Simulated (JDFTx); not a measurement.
Fe2Si(0001) slab cut from bulk Fe2Si (space group P-3m1, indices of the conventional cell, lattice of the Materials Project entry mp-22787, not re-optimised): 7 atoms in 7 planes, a 1x1 cell of 13.17 Å² (|a| = 3.900, |b| = 3.900 Å), 4.8 Å between the outermost planes, Fe outermost, slab composition Fe5Si2, cell height 20.8 Å, 8×8×1 k mesh, Fermi smearing 0.004 Ha, spin-polarised from a ferromagnetic start. Whether this polymorph is the ambient one wasn't checked.

Method: PBE, GBRV ultrasoft potentials, plane waves to 20/100 Ha, in JDFTx (a modified build). Vacuum. The outer atoms relax from bulk positions, keeping the cell's symmetry; the lattice is not PBE's own optimum in this code, and that strain can shift the moves by a few hundredths of an ångström. Input:

```
lattice \
  7.3698184080 -3.6849092134 0.0000000000 \
  0.0000000000 6.3824499627 0.0000000000 \
  0.0000000000 0.0000000000 39.3063033922
coords-type Lattice
ion Fe 0.0000000000 0.0000000000 -0.1158038460 1
ion Fe 0.3333333330 0.6666666670 -0.0414739890 0
ion Fe 0.0000000000 0.0000000000 0.0000000000 0
ion Fe 0.6666666670 0.3333333330 0.0414739890 0
ion Fe 0.0000000000 0.0000000000 0.1158038460 1
ion Si 0.6666666670 0.3333333330 -0.0738411640 1
ion Si 0.3333333330 0.6666666670 0.0738411640 1
ion-species pseudo/fe_pbe_v1.5.upf
ion-species pseudo/si_pbe_v1.upf
elec-cutoff 20 100
elec-ex-corr gga-PBE
coulomb-interaction Slab 001
coulomb-truncation-embed 0 0 0
kpoint-folding 8 8 1
elec-smearing Fermi 0.004
elec-n-bands 61
spintype z-spin
elec-initial-magnetization 12 no
initial-magnetic-moments Fe 2.4 2.4 2.4 2.4 2.4 Si 0 0
electronic-scf nIterations 100 energyDiffThreshold 1e-07 mixFraction 0.3
ionic-minimize nIterations 10 energyDiffThreshold 1e-5 knormThreshold 4e-4
dump-name vac.$VAR
dump End State Ecomponents EigStats BandEigs Forces ElecDensity IonicPositions Fillings Kpoints Dtot
```

### Question
How far do the free atoms of the upper face move along the normal, and how much energy is released?

### Answer
Fe (atom 5) -0.09 Å, Si (atom 7) 0.02 Å (positive: outward). The free energy falls by 0.070 eV per cell, 43 mJ/m².
